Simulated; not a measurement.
## Input and output of a self-consistent single point for ZrTi (P1, 2 atoms in the cell) (unnamed code)

Method of the run: LDA (PW92), PAW files made with PBE (plane waves; the unnamed code).

The input file:

Input for the unnamed code:
```yaml
crystal:
  lattice:
    - [3.11193000, 0.00000000, 0.00000000]
    - [0.00000000, 3.11193000, 0.00000000]
    - [0.00000000, 0.00000000, 4.19777000]
  atoms:
    - { symbol: Zr, position: [0.50218000, 0.50043300, 0.51664000] }
    - { symbol: Ti, position: [-0.00218000, -0.00043300, -0.01664000] }
kpoints:
  mp_grid:
    grid: [8, 8, 6]
hamiltonian:
  xc: lda
  pseudopotentials:
    paw: { folder: ./paw }
    kind: paw
scf:
  occupations:
    method: gaussian
    width: 0.0073 Ry
output:
  forces: true
  eigenvalues: true
  stress: true
```

Output (repeated stretches shortened):

```
WARN basis.ecutwfc = 420 eV, the default
Pseudopotentials: kind: paw
Pseudopotential: Zr, paw, valence charge 12
Pseudopotential: Ti, paw, valence charge 12
Crystal: 2 atoms, lattice volume = 40.652 Å³
Basis set: ecut = 420 eV, 799 PW (Γ)
Bands: 16, of which v1, the nominal top of the filled ones, is band 12 counted from 1 (11 counted from 0)
Symmetry: 1 space group operations
Space group: P1 (ITA 1), of the structure as read, at distance tolerance 3.4e-5 Å
k-points: 196 of 384 (time reversal used)
PAW frozen core: Zr, regenerated for the run's functional, and the local potential with it
PAW frozen core: Ti, regenerated for the run's functional, and the local potential with it
Initial density: superposition of atomic densities (chi_scale 0.1, normalization cell, long waves kept (reshape's long-wave potential 0.00 eV rms))
Initial wavefunctions: pseudopotential atomic-orbital guess
Eigensolver: davidson
Functional: x = slater, c = lda
SCF iter   1: F=—  HF=-6528.145810 eV  |F-HF|=—  |Δ(HF+E_count)|=         —  Δρ=7.60e-2  dr2=3.84e0  ethr=3.10e-3  ⟨swp⟩=4.2  Hψ=13140  notcnv=0
all-band conjugate gradients solve this SCF's bands
preconditioner: auto → none
SCF iter   2: F=—  HF=-6527.764119 eV  |F-HF|=—  |Δ(HF+E_count)|=   3.82e-1  Δρ=4.89e-2  dr2=1.74e0  ethr=3.10e-3  ⟨swp⟩=2.0  Hψ=5412  notcnv=0  defer=8
SCF iter   3: F=—  HF=-6527.538975 eV  |F-HF|=—  |Δ(HF+E_count)|=   2.25e-1  Δρ=1.10e-2  dr2=1.15e-1  ethr=3.10e-3  ⟨swp⟩=2.7  Hψ=5009  notcnv=0  defer=8
SCF iter   4: F=—  HF=-6527.529761 eV  |F-HF|=—  |Δ(HF+E_count)|=   9.21e-3  Δρ=2.89e-3  dr2=6.32e-3  ethr=4.79e-4  ⟨swp⟩=1.7  Hψ=4151  notcnv=0  defer=8
SCF iter   5: F=—  HF=-6527.528703 eV  |F-HF|=—  |Δ(HF+E_count)|=   1.06e-3  Δρ=8.06e-4  dr2=7.87e-4  ethr=2.63e-5  ⟨swp⟩=2.4  Hψ=4723  notcnv=0  defer=8
SCF iter   6: F=—  HF=-6527.528538 eV  |F-HF|=—  |Δ(HF+E_count)|=   1.65e-4  Δρ=2.90e-4  dr2=4.01e-5  ethr=3.28e-6  ⟨swp⟩=2.1  Hψ=4004  notcnv=0  defer=8
SCF iter   7: F=—  HF=-6527.528527 eV  |F-HF|=—  |Δ(HF+E_count)|=   1.08e-5  Δρ=1.07e-4  dr2=6.32e-6  ethr=1.67e-7  ⟨swp⟩=2.2  Hψ=4230  notcnv=0  defer=8
SCF iter   8: F=—  HF=-6527.528527 eV  |F-HF|=—  |Δ(HF+E_count)|=   3.30e-8  Δρ=4.15e-5  dr2=1.13e-6  ethr=2.63e-8  ⟨swp⟩=2.3  Hψ=4523  notcnv=0  defer=7
SCF iter   9: F=-6527.528527 eV  HF=-6527.528527 eV  |F-HF|=1.27e-8  |Δ(HF+E_count)|=   1.06e-7  Δρ=5.48e-6  dr2=1.73e-8  ethr=4.17e-10  ⟨swp⟩=3.2  Hψ=11606  notcnv=0
SCF 1 converged in 9 iterations: F = -6527.528527 eV  dr2 = 1.73e-8
SCF converged after 9 iterations
Free energy (F): -6527.528527 eV
Harris-Foulkes:  -6527.528527 eV  (|F-HF|=1.27e-8)
Internal energy: -6527.513407 eV  (E = F + TS)
E sigma→0 (E₀):  -6527.520967 eV
Entropy (-TS):   -0.015120 eV (-7.560 meV/atom)
Fermi energy:    13.287189 eV
--- Per-component energies (eV) ---
  E_band       = -257.874236
  E_kinetic    = 596.839293
  E_local      = -1516.007291  (includes V_loc(G=0)·N_el)
  E_nonlocal   = 144.388209
  E_hartree    = 557.731881
  E_xc         = -268.023030
  E_vxc        = -326.650441  (∫ρ·V_xc dr)
  E_paw        = -3852.643952  (= ΣΔE_a)
  E_vpaw       = -271.903565  (= ΣTr[D̂ρ^β])
  E_aug_tail   = -0.000105  (compensation charges beyond the density's cutoff)
  E_ewald      = -2190.494762
  E_core_change = 0.696351  (= ΣΔE_core)
  E_smearing   = -0.015120  (= −TS)
  E_closure    = 0.000000  (closes the sum)
  Σ components = -6527.528527   (vs F -6527.528527, Δ=0.00e0)
--- Forces (eV/Å), atoms counted from 1 ---
  atom   1  Zr    -0.03782521    -0.00750686    -0.54378543
  atom   2  Ti     0.03782457     0.00750678     0.54381551
  max |Σ_I F_I| component: 3.01e-5 eV/Å
--- Stress (GPa, compression-positive) ---
       -6.691176       0.002712       0.009327
        0.002712      -6.693286       0.001790
        0.009327       0.001790      -7.070116
  P = ⅓ Tr σ = -6.8182 GPa (-68.182 kbar)
  The stress holds the Pulay correction. Without it, at fixed plane waves, as pw.x and ABINIT print it: P = -6.8301 GPa
--- Band table (eV; the first three rows and the last of 196) ---
  k-point 0: bands = ["-42.9673", "-34.9715", "-19.5625", "-19.4303", "-19.4302", "-13.0734", "-12.7457", "-12.7456", "7.5499", "10.5028", "11.1719", "13.9619", "13.9626", "14.4178", "15.3551", "15.8651"]
  k-point 1: bands = ["-42.9671", "-34.9718", "-19.5601", "-19.4297", "-19.4296", "-13.0910", "-12.7469", "-12.7469", "7.8674", "10.5997", "11.3218", "14.0909", "14.0922", "14.1325", "15.3765", "15.3985"]
  k-point 2: bands = ["-42.9667", "-34.9723", "-19.5551", "-19.4284", "-19.4284", "-13.1261", "-12.7494", "-12.7493", "8.7341", "10.6112", "11.7383", "13.4579", "14.4128", "14.4524", "14.4542", "15.4920"]
  k-point 195: bands = ["-42.9285", "-34.8356", "-19.6006", "-19.6005", "-19.5149", "-13.3492", "-13.3492", "-12.9783", "11.1881", "12.2386", "12.4280", "12.4306", "13.1770", "13.1774", "14.8963", "16.3277"]
```

The run converged in 9 iterations.

The starting cell comes from a database of computed structures (which also holds hypothetical and non-ambient phases and stackings), without a prior relaxation at this level. Its atoms were displaced at random from the sites of space group no. 123. Spin polarisation is off. With a pressure of about -7 GPa the cell is away from its equilibrium volume at this level. The unnamed code's pressure includes its estimate of the finite-basis (Pulay) stress.
